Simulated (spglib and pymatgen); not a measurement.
```yaml
crystal:
  lattice:
    - [6.76982, 0.00000, 0.00000]
    - [-3.38491, 5.86284, 0.00000]
    - [0.00000, 0.00000, 3.37734]
  atoms:
    - { symbol: Nb, position: [0.00000, 0.59579, 0.50000] }
    - { symbol: Nb, position: [0.59579, 0.00000, 0.50000] }
    - { symbol: Nb, position: [0.40421, 0.40421, 0.50000] }
    - { symbol: Cr, position: [0.25627, 0.00000, 0.00000] }
    - { symbol: Cr, position: [0.74373, 0.74373, 0.00000] }
    - { symbol: Cr, position: [0.00000, 0.25627, 0.00000] }
    - { symbol: Ge, position: [0.66667, 0.33333, 0.00000] }
    - { symbol: Ge, position: [0.33333, 0.66667, 0.00000] }
    - { symbol: Ge, position: [0.00000, 0.00000, 0.50000] }
```

Problem. Give it as an XYZ file.

Solution. 
```xyz
9
Lattice="6.7698 0.0000 0.0000 -3.3849 5.8628 0.0000 0.0000 0.0000 3.3773" Properties=species:S:1:pos:R:3 pbc="T T T"
Nb    -2.0167     3.4930     1.6887
Nb     4.0334     0.0000     1.6887
Nb     1.3682     2.3698     1.6887
Cr     1.7349     0.0000     0.0000
Cr     2.5175     4.3604     0.0000
Cr    -0.8675     1.5025     0.0000
Ge     3.3849     1.9543     0.0000
Ge     0.0000     3.9086     0.0000
Ge     0.0000     0.0000     1.6887
```

Structure: Materials Project mp-21440, relaxed with DFT. (spglib and pymatgen; tolerance 0.01 Å.)
